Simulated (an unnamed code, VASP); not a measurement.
# TiTeSe: VASP beside the unnamed code

Wanted: the spread between two codes on one cell, functional and k mesh. Of the first pair: The structure shown is the start of the unnamed-code relaxation below; VASP solves that cell, so the two are compared at the walk's first step.

Program: the unnamed code. Level of theory: plane waves, with VASP 6.6.1 beside it; RPBE. Results are calculated unless marked as measured.

## 1. The starting structure

The cell holds 3 atoms: 1 Te, 1 Se and 1 Ti. Its edges and angles: a = 3.679 Å, b = 3.679 Å, c = 30.177 Å, α = 90.0°, β = 90.0°, γ = 120.0°. As first built, before any earlier steps moved the atoms or strained the cell (in the runner's words): the Se of the upper face replaced by Te in a single layer of TiSe2. Vacuum lies along c. The height across the vacuum is the one that the program set for its solve, not the one typed.

## 2. The unnamed code: relaxation, RPBE

The unnamed code runs on its default PAW (the set named soft_2) files.

The two programs are compared at the cell with which this relaxation starts, whose forces are those of its first step.

input.yaml reads:

```yaml
crystal:
  lattice:
    - [3.679208, 0.0, 0.0]
    - [-1.839604, 3.1862876, 0.0]
    - [0.0, 0.0, 19.0644416]
  atoms:
    - { symbol: Te, position: [0.0, 0.0, 0.58362562] }
    - { symbol: Se, position: [0.66666667, 0.33333333, 0.41637438] }
    - { symbol: Ti, position: [0.33333333, 0.66666667, 0.5] }
  periodic: [true, true, false]
kpoints:
  mp_grid: { grid: [7, 7, 1] }
scf:
  occupations: { method: fermi_dirac, width: 0.05 }
hamiltonian:
  xc: rpbe
output:
  forces: true
  stress: true
relax:
  f_tol: 0.02
  max_steps: 50
  cell: {}
```

The run is started by

```sh
$ dft run input.yaml --threads 1 --pin off --max-ram 4096MiB --backend cpu --events-out ev --progress --plain --runs-dir out
```

Numbers of over 12 decimals in the logs are rounded to 6 here.

Log:

```text
Warning: crystal.periodic: the lattice vector that does not repeat stood 0.000° off the slab's normal, 19.064 Å along it as the deck builds it. The run solves the slab on a vector along the normal, 30.177 Å long, with every atom where it was (on the deck's vector they left 15.88 Å outside them, and the widest stretch free of ions among them is 1.59 Å). A fractional position that the run reports is one of the run's ce [...]
crystal.periodic: the lattice vector that does not repeat stood 0.000° off the slab's normal, 19.064 Å along it as the deck builds it. The run solves the slab on a vector along the normal, 30.177 Å long, with every atom where it was (on the deck's vector they left 15.88 Å outside them, and the widest stretch free of ions among them is 1.59 Å). A fractional position that the run reports is one of the run's cell, which [...]
Engine: dft, x86_64-unknown-linux-gnu
Pseudopotentials: kind: paw
Pseudopotential: Te, paw, valence charge 16, recommended cutoff 420 eV (normal), Te.paw
Pseudopotential: Se, paw, valence charge 16, recommended cutoff 420 eV (normal), Se.paw
Pseudopotential: Ti, paw, valence charge 12, recommended cutoff 420 eV (normal), Ti.paw
Functional definition: RPBE
  parameter kappa = 0.804
  parameter beta = 0.066725
  exchange = rpbe_x(kappa = kappa, mu = beta*pi^2/3)
  correlation = pbe_c(beta = beta)
Crystal: 3 atoms, lattice volume = 353.767 Å³
Basis set: ecut = 420 eV, 6893 PW (Γ), exchange–correlation on 50×50×432 points (8 copies of the dense FFT grid, shifted against one another)
Bands: 27, of which v1, the nominal top of the filled ones, is band 22 counted from 1 (21 counted from 0)
Symmetry: 6 space group operations
Space group: P3m1 (ITA 156), of the structure as read, at distance tolerance 7.1e-5 Å
k-points: 8 of 49 (time reversal used)
Non-local potential: Te, projectors of the file, l = 0: 2, l = 1: 2, l = 2: 2, l = 3: 2
Non-local potential: Se, projectors of the file, l = 0: 2, l = 1: 2, l = 2: 3, l = 3: 1
Non-local potential: Ti, projectors of the file, l = 0: 3, l = 1: 2, l = 2: 3, l = 3: 1
PAW form: soft (Blöchl's): semilocal exchange-correlation on the pseudo side does not see the compensation charge
PAW frozen core: Te, regenerated for the run's functional, and the local potential with it (the file was generated under x = pbe(κ = 0.804, μ = 0.219515), c = pbe(β = 0.066725))
PAW frozen core: Se, regenerated for the run's functional, and the local potential with it (the file was generated under x = pbe(κ = 0.804, μ = 0.219515), c = pbe(β = 0.066725))
PAW frozen core: Ti, regenerated for the run's functional, and the local potential with it (the file was generated under x = pbe(κ = 0.804, μ = 0.219515), c = pbe(β = 0.066725))
PAW one-centre angular grid: Te, 590 points (default); XC on 64 Gauss nodes
[...]
SCF iter   2: F=—  HF=-14970.820865 eV  |F-HF|=—  |Δ(HF+E_count)|=   8.60e-4  Δρ=7.59e-4  dr2=1.01e-2  ethr=2.73e-5  ⟨swp⟩=3.5  Hψ=478  notcnv=0
SCF iter   3: F=—  HF=-14970.820318 eV  |F-HF|=—  |Δ(HF+E_count)|=   5.47e-4  Δρ=5.17e-4  dr2=8.21e-3  ethr=2.30e-5  ⟨swp⟩=2.0  Hψ=318  notcnv=0
SCF iter   4: F=—  HF=-14970.819757 eV  |F-HF|=—  |Δ(HF+E_count)|=   5.61e-4  Δρ=1.66e-4  dr2=2.56e-4  ethr=1.87e-5  ⟨swp⟩=2.1  Hψ=279  notcnv=0
SCF iter   5: F=—  HF=-14970.819691 eV  |F-HF|=—  |Δ(HF+E_count)|=   6.58e-5  Δρ=4.92e-5  dr2=4.23e-5  ethr=5.82e-7  ⟨swp⟩=2.9  Hψ=316  notcnv=0
SCF iter   6: F=—  HF=-14970.819688 eV  |F-HF|=—  |Δ(HF+E_count)|=   3.50e-6  Δρ=1.20e-5  dr2=1.09e-6  ethr=9.61e-8  ⟨swp⟩=2.8  Hψ=279  notcnv=0
SCF iter   7: F=-14970.819688 eV  HF=-14970.819688 eV  |F-HF|=1.39e-7  |Δ(HF+E_count)|=   1.04e-7  Δρ=3.80e-6  dr2=4.06e-8  ethr=6.82e-10  ⟨swp⟩=7.2  Hψ=1011  notcnv=0
SCF 3 converged in 7 iterations: F = -14970.819688 eV  dr2 = 4.06e-8
relax step   3: F+E_penalty+E_count = -14970.81968775 eV  Δ(F+E_penalty+E_count) = -5.175e-2 eV  max|allowed force component| = 1.179e-1 eV/Å  Δτ_max = 0.0828 Å  P = -0.081 N/m  Ω = 361.241 Å³  energy of the carried Pulay correction = -1.762e-4 eV  fix = [c, alpha, beta]  reactions: c -0.000 N/m  (7 SCF iters, dr2 threshold 3.00e-7 eV, accepted)
[...]
relax step   4: F+E_penalty+E_count = -14970.82028140 eV  Δ(F+E_penalty+E_count) = -5.937e-4 eV  max|allowed force component| = 5.670e-2 eV/Å  Δτ_max = 0.0126 Å  P = -0.119 N/m  Ω = 360.215 Å³  energy of the carried Pulay correction = -1.522e-4 eV  fix = [c, alpha, beta]  reactions: c -0.000 N/m  (6 SCF iters, dr2 threshold 3.00e-7 eV, accepted)
[...]
relax step   5: F+E_penalty+E_count = -14970.82052951 eV  Δ(F+E_penalty+E_count) = -2.481e-4 eV  max|allowed force component| = 5.091e-3 eV/Å  Δτ_max = 0.0039 Å  P = +0.044 N/m  Ω = 359.395 Å³  energy of the carried Pulay correction = -1.330e-4 eV  fix = [c, alpha, beta]  reactions: c +0.000 N/m  (5 SCF iters, dr2 threshold 2.01e-7 eV, accepted)
[...]
relax step   6: F+E_penalty+E_count = -14970.82065970 eV  Δ(F+E_penalty+E_count) = -1.302e-4 eV  max|allowed force component| = 5.012e-3 eV/Å  Δτ_max = 0.0000 Å  P = +0.043 N/m  Ω = 359.395 Å³  fix = [c, alpha, beta]  reactions: c +0.000 N/m  stress off target by 4.25e-2 N/m on what of the cell is left free  SCF on the basis re-selected at this cell (its energy is not comparable with the rows above)  (8 SCF iters)
basis re-selected at this cell: Δ(F+E_penalty+E_count) = -1.302e-4 eV, ΔP = -0.001 N/m vs the last step (what re-selecting the basis moved, of the pressure what is left beyond the Pulay correction that the steps carried, after the strain that the cell walked since its last selection, with what the two solves' SCF thresholds leave and, on support functions, any second-order correction that the steps lacked; it is no m [...]
SCF converged after 8 iterations
Free energy (F): -14970.820660 eV
Harris-Foulkes:  -14970.820660 eV  (|F-HF|=8.91e-11)
Internal energy: -14970.810518 eV  (E = F + TS)
E sigma→0 (E₀):  -14970.815589 eV
Entropy (-TS):   -0.010142 eV (-3.381 meV/atom)
Fermi energy:    -4.893478 eV
--- Per-component energies (eV) ---
  E_band       = -1450.578550
  E_kinetic    = 568.789715
  E_local      = -90556.405609  (includes V_loc(G=0)·N_el)
  E_nonlocal   = -902.452108
  E_hartree    = 45045.265115
  E_xc         = -326.333170
  E_vxc        = -323.670639  (∫ρ·V_xc dr)
  E_paw        = -7638.902718  (= ΣΔE_a)
  E_vpaw       = -327.369802  (= ΣTr[D̂ρ^β])
  E_aug_tail   = -0.000652  (compensation charges beyond the density's cutoff)
  E_ewald      = 38839.594763
  E_core_change = -0.365853  (= ΣΔE_core)
  E_smearing   = -0.010142  (= −TS)
  E_closure    = -0.000000  (closes the sum)
  Σ components = -14970.820660   (vs F -14970.820660, Δ=0.00e0)
--- Forces (eV/Å), atoms counted from 1 ---
  atom   1  Te    -0.00000000     0.00000000     0.00090680
  atom   2  Se     0.00000000    -0.00000000    -0.00501176
  atom   3  Ti    -0.00000000    -0.00000000     0.00410479
  max |Σ_I F_I| component: 1.71e-7 eV/Å
--- 2D stress c σ (N/m, compression-positive) ---
        0.042508       0.000000      -0.000000
        0.000000       0.042508      -0.000000
       -0.000000      -0.000000       0.000000
  P = ½ c Tr σ = 0.0425 N/m
--- Relaxed structure (5 steps of the walk, 5 accepted, 1 SCFs on fresh bases) ---
  F+E_penalty+E_count = -14970.82065970 eV   max|allowed force component| = 5.012e-3 eV/Å   (the final SCF, on the basis selected at the relaxed cell)
  cell:  # Å, volume = 359.3952 Å³
    - [3.708361, 0.0, 0]
    - [-1.854181, 3.211535, 0]
    - [0, 0, 30.177103]
  atoms:
    - { symbol: Te, position: [3.766561602301517e-18, 0, 0.372289] }
    - { symbol: Se, position: [0.666667, 0.333333, 0.264344] }
    - { symbol: Ti, position: [0.333333, 0.666667, 0.310995] }
```

Elapsed: 36 s, on 1 thread of Intel Xeon Platinum 8559C (Emerald Rapids), shared host; peak memory 0.58 GiB.

## 3. VASP: single point, RPBE, start cell, pair 1

The same cell, functional, mesh and smearing now go to VASP, with its own data sets.

Lines of VASP's logs that name or quote its potential files are left out.

INCAR reads:

```
SYSTEM = TiTeSe
PREC = Accurate
ENCUT = 400
EDIFF = 1E-06
NELM = 120
ISMEAR = -1
SIGMA = 0.05
LREAL = .FALSE.
ALGO = Normal
GGA = RP
NBANDS = 18
LASPH = .TRUE.
LORBIT = 11
LWAVE = .FALSE.
LCHARG = .FALSE.
ISIF = 2
LDIPOL = .TRUE.
IDIPOL = 3
DIPOL = 0.5 0.5 0.316
LVHAR = .TRUE.
GGA_COMPAT = .FALSE.
NELMDL = -8
```

POSCAR reads:

```
TiTeSe
1.0
    3.6792080000      0.0000000000      0.0000000000
   -1.8396040000      3.1862880000      0.0000000000
    0.0000000000      0.0000000000     30.1771030000
Te Se Ti
1 1 1
Direct
    0.0000000000      0.0000000000      0.3687065985
    0.6666666667      0.3333333333      0.2630452963
    0.3333333333      0.6666666667      0.3158759474
```

KPOINTS reads:

```
Automatic mesh
0
Gamma
7 7 1
0 0 0
```

PAW data sets: Te, Se and Ti_sv (PBE family, release 64).

The run is started by

```sh
$ mpirun -np 1 vasp_std
```

Log:

```text
[banner, memory and clock lines left out]
running    1 mpi-ranks, on    1 nodes
 distrk:  each k-point on    1 cores,    1 groups
 distr:  one band on    1 cores,    1 groups

 POSCAR found type information on POSCAR TeSeTi
 POSCAR found :  3 types and       3 ions
|                                                                             |
|               ----> ADVICE to this user running VASP <----                  |
|                                                                             |
|     You enforced a specific xc type in the INCAR file but a different       |
|     [... a line on the potential file left out ...]
|     I HOPE YOU KNOW WHAT YOU ARE DOING!                                     |
|                                                                             |

 LDA part: xc-table for (Slater+PW92), standard interpolation
 POSCAR, INCAR and KPOINTS ok, starting setup
 FFT: planning ... GRIDC
 FFT: planning ... GRID_SOFT
 FFT: planning ... GRID
 WAVECAR not read
 entering main loop
       N       E                     dE             d eps       ncg     rms          rms(c)
DAV:   1     0.149640033728E+03    0.14964E+03   -0.93657E+03   360   0.810E+02
DAV:   2     0.303810389194E+01   -0.14660E+03   -0.14339E+03   376   0.219E+02
DAV:   3    -0.175661677079E+02   -0.20604E+02   -0.20519E+02   520   0.737E+01
DAV:   4    -0.185790188080E+02   -0.10129E+01   -0.10097E+01   398   0.161E+01
DAV:   5    -0.186659591436E+02   -0.86940E-01   -0.86907E-01   462   0.375E+00
DAV:   6    -0.186666390376E+02   -0.67989E-03   -0.67986E-03   424   0.444E-01
DAV:   7    -0.186666596124E+02   -0.20575E-04   -0.20574E-04   456   0.651E-02
DAV:   8    -0.186666597532E+02   -0.14078E-06   -0.14078E-06   416   0.647E-03    0.122E+01
DAV:   9    -0.178737311151E+02    0.79293E+00   -0.34741E+01   362   0.417E+01    0.142E+01
DAV:  10    -0.164929480703E+02    0.13808E+01   -0.38092E+01   390   0.374E+01    0.631E+00
DAV:  11    -0.159496522646E+02    0.54330E+00   -0.20709E+00   324   0.111E+01    0.183E+00
DAV:  12    -0.159612166930E+02   -0.11564E-01   -0.65782E-01   414   0.527E+00    0.176E+00
DAV:  13    -0.159306660588E+02    0.30551E-01   -0.23936E-01   352   0.358E+00    0.590E-01
DAV:  14    -0.159322944201E+02   -0.16284E-02   -0.37456E-02   322   0.138E+00    0.415E-01
[...]
DAV:  21    -0.159285478040E+02   -0.13056E-03   -0.31695E-05   370   0.353E-02    0.803E-03
DAV:  22    -0.159285647309E+02   -0.16927E-04   -0.14798E-06   292   0.872E-03    0.611E-03
DAV:  23    -0.159285850075E+02   -0.20277E-04   -0.68211E-07   276   0.430E-03    0.340E-03
DAV:  24    -0.159285966294E+02   -0.11622E-04   -0.30090E-07   274   0.241E-03    0.152E-03
DAV:  25    -0.159286102868E+02   -0.13657E-04   -0.64617E-07   250   0.385E-03    0.183E-03
DAV:  26    -0.159286112962E+02   -0.10093E-05   -0.88361E-08   224   0.226E-03    0.120E-03
DAV:  27    -0.159286148242E+02   -0.35280E-05   -0.13899E-07   264   0.168E-03    0.623E-04
DAV:  28    -0.159286151632E+02   -0.33900E-06   -0.13211E-08   188   0.613E-04
   1 F= -.15928615E+02 E0= -.15924121E+02  d E =-.898914E-02
```

(Continued in part 2 of 2.)

[Lines on the potential files, build, host, timing and source positions are cut from VASP's logs without a mark.]

[Logs are printed without paths, hosts, clocks, repeated set-up lines and the standing remarks that a program may print on its own settings, such as how far it seeks lower states.]

[Hosts, paths, dates, database ids (printed as entryN), source tags and the programs' standing remarks are cut or masked in the printed files.]

[VASP runs that did not converge can be left out without a line of their own.]
